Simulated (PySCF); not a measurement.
Gas-phase reaction: 3 HBO2 + BH → 2 B2O3 + 4 H

Method: PySCF energies plus ideal-gas RRHO corrections (1 bar). 'Table' is the NASA 1993 thermochemical table (part measured, part estimated). † marks an energy on the PBE0/def2-TZVP geometry and frequencies; other levels use their own. CCSD(T) freezes the core. 6-31G* has spherical d functions here. Open shells (unrestricted): H (multiplicity 2); the rest are closed-shell singlets. B3LYP is the form with VWN-RPA correlation. For this reaction the table lies outside the span of B3LYP, CCSD(T), M06-2X, MP2, PBE0, r2SCAN, ωB97M-V, ωB97X-V in their largest bases here; which side is off was not settled. CCSD(T) isn't extrapolated to the basis-set limit; its ΔH°(298 K) is 330.0 kJ in def2-SVP and 415.4 kJ in def2-TZVPP. The harmonic model lacks anharmonicity and excited electronic states, which grow with temperature; levels with a mode under 35 cm⁻¹ are left out. Soft modes under 120 cm⁻¹ make the harmonic entropy rough for B2O3. The table's entry may be an old estimate for HBO2, BH, B2O3 (not checked at source).

ΔH° and ΔS° at 298 K: table 439 kJ, 135 J/K; B3LYP/6-31G* 318 kJ, 131 J/K; BLYP/def2-TZVP† 364 kJ, 129 J/K; CCSD(T)/def2-TZVPP† 415 kJ, 129 J/K; HF/6-31G* 157 kJ, 129 J/K.

### Question
With the heat capacities included, give log10 K at 800, 1200, 1400, 1800, 2500 K for each.

### Answer
```tsv
T (K)	table	B3LYP/6-31G*	BLYP/def2-TZVP†	CCSD(T)/def2-TZVPP†	HF/6-31G*
800	-20.5	-13.1	-16.2	-19.6	-2.7
1200	-10.2	-5.6	-7.7	-9.9	1.3
1400	-7.1	-3.3	-5.2	-7.1	2.6
1800	-3.0	-0.3	-1.8	-3.3	4.3
2500	1.1	2.8	1.7	0.6	6.0
```
Ten kJ in ΔG° is worth 0.65 decades in K at 800 K and 0.21 at 2500 K. Holding ΔH° and ΔS° at their 298 K values would give -2.1 (table), 0.2 (B3LYP/6-31G*), -0.8 (BLYP/def2-TZVP†) at 2500 K.
